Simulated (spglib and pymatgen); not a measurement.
V7O13: a form to analyse

Space group P-1 (No. 2); a = 5.444 Å, b = 7.008 Å, c = 11.142 Å, α = 84.08°, β = 89.02°, γ = 70.84°

| atom | site | symmetry | x | y | z |
|---|---|---|---|---|---|
| V | 1g | -1 | 0.0000 | 0.5000 | 0.5000 |
| V | 1b | -1 | 0.0000 | 0.0000 | 0.5000 |
| V | 2i | 1 | 0.3901 | 0.2642 | 0.3516 |
| V | 2i | 1 | 0.6126 | 0.2359 | 0.6428 |
| V | 2i | 1 | 0.7775 | 0.0248 | 0.2105 |
| V | 2i | 1 | 0.2133 | 0.4835 | 0.7931 |
| V | 2i | 1 | 0.2033 | 0.7864 | 0.0573 |
| V | 2i | 1 | 0.2053 | 0.2863 | 0.0540 |
| O | 2i | 1 | 0.6318 | 0.1699 | 0.4856 |
| O | 2i | 1 | 0.1076 | 0.2311 | 0.4504 |
| O | 2i | 1 | 0.2783 | 0.5327 | 0.3995 |
| O | 2i | 1 | 0.2470 | 0.4022 | 0.6383 |
| O | 2i | 1 | 0.0268 | 0.9270 | 0.3309 |
| O | 2i | 1 | 0.5042 | 0.0077 | 0.7035 |
| O | 2i | 1 | 0.6774 | 0.2953 | 0.2509 |
| O | 2i | 1 | 0.8023 | 0.4494 | 0.0271 |
| O | 2i | 1 | 0.5442 | 0.1640 | 0.0570 |
| O | 2i | 1 | 0.0507 | 0.0710 | 0.0929 |
| O | 2i | 1 | 0.1300 | 0.2341 | 0.8763 |
| O | 2i | 1 | 0.4192 | 0.6908 | 0.1804 |
| O | 2i | 1 | 0.1505 | 0.3639 | 0.2093 |

Question: List the spots of the zero-order Laue zone for the beam along [211].

Answer: one of each Friedel pair, out to 0.84 1/Å (kinematic intensities, thin crystal, no double diffraction; above 0.5 % of the strongest):

```json
[
 {"hkl": "1 0 -2", "g (1/Å)": "0.263", "d (Å)": "3.803", "I (%)": "2.0"},
 {"hkl": "0 2 -2", "g (1/Å)": "0.369", "d (Å)": "2.710", "I (%)": "9.0"},
 {"hkl": "1 -2 0", "g (1/Å)": "0.411", "d (Å)": "2.434", "I (%)": "2.4"},
 {"hkl": "1 2 -4", "g (1/Å)": "0.492", "d (Å)": "2.034", "I (%)": "1.1"},
 {"hkl": "1 -4 2", "g (1/Å)": "0.735", "d (Å)": "1.360", "I (%)": "100"},
 {"hkl": "0 4 -4", "g (1/Å)": "0.738", "d (Å)": "1.355", "I (%)": "1.4"},
 {"hkl": "3 0 -6", "g (1/Å)": "0.789", "d (Å)": "1.268", "I (%)": "14"},
 {"hkl": "2 -4 0", "g (1/Å)": "0.822", "d (Å)": "1.217", "I (%)": "1.1"},
 {"hkl": "3 1 -7", "g (1/Å)": "0.843", "d (Å)": "1.186", "I (%)": "9.9"}
]
```

Coordinates from mp-27151 of the Materials Project (computed, not measured). (spglib and pymatgen; tolerance 0.01 Å.)
